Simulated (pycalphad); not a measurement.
An equivalent pycalphad script:

```python
from pycalphad import Database, equilibrium, calculate, variables as v
import numpy as np
db = Database('COST507.tdb')
comps = ['AL', 'ZN', 'SN', 'VA']
phases = ['BCT_A5', 'FCC_A1', 'HCP_ZN', 'LIQUID']
eq = equilibrium(db, comps, phases, {v.X('ZN'): 0.0618, v.X('SN'): 0.0045, v.T: np.arange(1100, 349, -40), v.P: 101325, v.N: 1}, output=['HM', 'SM'])
```

Source of the numbers: pycalphad with the COST 507 light-alloy database (1999); pressure 1 atm. These are 1990s assessments: newer ones move some temperatures and phases. Phase fractions are per mole of atoms.

Results at three of the temperatures:

```
T = 1060.00 K, P = 101325 Pa, N = 1 mol of atoms
G = -50170 J/mol, H = 33337 J/mol, S = 78.78 J/(mol K)  (SER reference)
chemical potentials (J/mol): Al -47719, Zn -82621, Sn -112976
phase             fraction      x(Al)      x(Zn)      x(Sn)
LIQUID              1.0000     0.9337     0.0618     0.0045
```

```
T = 580.00 K, P = 101325 Pa, N = 1 mol of atoms
G = -20024 J/mol, H = 8254 J/mol, S = 48.75 J/(mol K)  (SER reference)
chemical potentials (J/mol): Al -19322, Zn -29561, Sn -34751
phase             fraction      x(Al)      x(Zn)      x(Sn)
FCC_A1              0.9943     0.9388     0.0611   0.000139
LIQUID              0.0057     0.0483     0.1899     0.7617
```

```
T = 460.00 K, P = 101325 Pa, N = 1 mol of atoms
G = -14545 J/mol, H = 4797 J/mol, S = 42.05 J/(mol K)  (SER reference)
chemical potentials (J/mol): Al -14126, Zn -20143, Sn -24633
phase             fraction      x(Al)      x(Zn)      x(Sn)
FCC_A1              0.9838     0.9489     0.0510   1.58e-05
HCP_ZN              0.0116     0.0054     0.9942   0.000396
BCT_A5              0.0045     0.0058     0.0058     0.9884
```

Changes of the phase set, refined by bisection:

```csv
T (°C),phases above,phases below
634.4,liquid,fcc + liquid
204.1,fcc + liquid,fcc + hcp (Zn) + liquid
197.4,fcc + hcp (Zn) + liquid,bct (Sn) + fcc + hcp (Zn)
```

FCC_A1 is fcc; HCP_ZN is hcp (Zn); BCT_A5 is bct (Sn).
